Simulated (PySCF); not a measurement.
Gas-phase reaction: Si₂H₅ + 2 C₃H₄ (cyclic) = 2 H₃SiCCH + C₂H₅

Energies from PySCF (xtb for GFN2), thermal terms from the rigid-rotor harmonic-oscillator model, ideal gas at 1 bar. S°(298 K) at PBE0/def2-TZVP differs from the NASA 1993 table for C₂H₅ (+9 J/mol/K); whether the harmonic model or the table's entry is off was not settled. † marks an energy on the PBE0/def2-TZVP geometry and frequencies; other levels use their own. MP2 freezes the core. 6-31G* has spherical d functions here. Open shells (unrestricted): Si₂H₅ (multiplicity 2), C₂H₅ (multiplicity 2); the rest are closed-shell singlets. GFN2 has no spin-polarisation term. Si₂H₅: computed as isolated molecules; such fragments, hydroxides, amides, oligomers or adducts are transient or little studied in the gas. MP2 isn't extrapolated to the basis-set limit; its ΔH°(298 K) is -175.7 kJ in def2-SVP and -209.3 kJ in def2-TZVPP. The harmonic model lacks anharmonicity and excited electronic states, which grow with temperature; levels with a mode under 35 cm⁻¹ are left out. Internal rotation in Si₂H₅, C₂H₅ is treated as a harmonic vibration of one conformer, which makes the entropy rough.

```json
[
 {"level": "BLYP/def2-TZVP†", "ΔE electronic, kJ": "-199", "ΔH°(298 K), kJ": "-210", "ΔS°(298 K), J/K": "16", "ΔG°(2500 K), kJ": "-277"},
 {"level": "GFN2-xTB", "ΔE electronic, kJ": "-91", "ΔH°(298 K), kJ": "-104", "ΔS°(298 K), J/K": "24", "ΔG°(2500 K), kJ": "-200"},
 {"level": "HF/6-31G*", "ΔE electronic, kJ": "-238", "ΔH°(298 K), kJ": "-251", "ΔS°(298 K), J/K": "11", "ΔG°(2500 K), kJ": "-311"},
 {"level": "M06-2X/def2-TZVP†", "ΔE electronic, kJ": "-154", "ΔH°(298 K), kJ": "-165", "ΔS°(298 K), J/K": "16", "ΔG°(2500 K), kJ": "-232"},
 {"level": "MP2/def2-TZVPP†", "ΔE electronic, kJ": "-199", "ΔH°(298 K), kJ": "-209", "ΔS°(298 K), J/K": "16", "ΔG°(2500 K), kJ": "-277"},
 {"level": "PBE/def2-SVP", "ΔE electronic, kJ": "-92", "ΔH°(298 K), kJ": "-101", "ΔS°(298 K), J/K": "14", "ΔG°(2500 K), kJ": "-163"},
 {"level": "PBE0/def2-QZVP†", "ΔE electronic, kJ": "-133", "ΔH°(298 K), kJ": "-143", "ΔS°(298 K), J/K": "16", "ΔG°(2500 K), kJ": "-211"},
 {"level": "PBE0/def2-SVP†", "ΔE electronic, kJ": "-97", "ΔH°(298 K), kJ": "-108", "ΔS°(298 K), J/K": "16", "ΔG°(2500 K), kJ": "-175"},
 {"level": "LDA/def2-TZVP†", "ΔE electronic, kJ": "-84", "ΔH°(298 K), kJ": "-95", "ΔS°(298 K), J/K": "16", "ΔG°(2500 K), kJ": "-162"},
 {"level": "ωB97X-V/def2-TZVP†", "ΔE electronic, kJ": "-160", "ΔH°(298 K), kJ": "-170", "ΔS°(298 K), J/K": "16", "ΔG°(2500 K), kJ": "-238"}
]
```
ΔH° is lowest at HF/6-31G* and highest at LDA/def2-TZVP†. No reference value is set beside these.
